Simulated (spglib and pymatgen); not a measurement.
Space group I-4m2 (No. 119); a = 4.2260 Å, b = 4.2260 Å, c = 10.7647 Å, α = 90.00°, β = 90.00°, γ = 90.00°

```json
[
 {"atom": "Ce", "site": "2a", "symmetry": "-4m2", "x": "0.0000", "y": "0.0000", "z": "0.0000"},
 {"atom": "Ga", "site": "4e", "symmetry": "2mm.", "x": "0.0000", "y": "0.0000", "z": "0.3854"},
 {"atom": "Ga", "site": "2c", "symmetry": "-4m2", "x": "0.0000", "y": "0.5000", "z": "0.2500"},
 {"atom": "Pt", "site": "2d", "symmetry": "-4m2", "x": "0.5000", "y": "0.0000", "z": "0.2500"}
]
```

Question: List all atoms of the conventional cell.

Answer: 10 atoms, in fractional coordinates:

| atom | x | y | z |
|---|---|---|---|
| Ce | 0.0000 | 0.0000 | 0.0000 |
| Ce | 0.5000 | 0.5000 | 0.5000 |
| Ga | 0.0000 | 0.0000 | 0.3854 |
| Ga | 0.0000 | 0.0000 | 0.6146 |
| Ga | 0.5000 | 0.5000 | 0.1146 |
| Ga | 0.5000 | 0.5000 | 0.8854 |
| Ga | 0.0000 | 0.5000 | 0.2500 |
| Ga | 0.5000 | 0.0000 | 0.7500 |
| Pt | 0.0000 | 0.5000 | 0.7500 |
| Pt | 0.5000 | 0.0000 | 0.2500 |

The structure is the DFT-relaxed one (GGA, GGA+U or r2SCAN) of Materials Project entry mp-1226576. Worked out with spglib and pymatgen to 0.01 Å.
